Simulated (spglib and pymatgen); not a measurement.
**ReTc: one structure**

Data:

```
ReTc
1.0
    2.74930     0.00000     0.00000
   -1.37465     2.38096     0.00000
    0.00000     0.00000     4.44027
Tc Re
1 1
Direct
  0.66667   0.33333   0.00000
  0.00000   0.00000   0.50000
```

Problem. Find the space group, the conventional cell and the occupied Wyckoff positions.

Solution. Hexagonal, point group -6m2, Pearson symbol hP2; the primitive cell holds 2 atoms. Sites, in one of the equivalent choices of origin:

Space group P-6m2 (No. 187); a = b = 2.749 Å, c = 4.440 Å, α = β = 90.00°, γ = 120.00°

```tsv
atom	site	symmetry	x	y	z
Tc	1e	-6m2	0.6667	0.3333	0.0000
Re	1b	-6m2	0.0000	0.0000	0.5000
```

Structure: Materials Project mp-1186915, relaxed with DFT. Worked out with spglib and pymatgen to 0.01 Å.
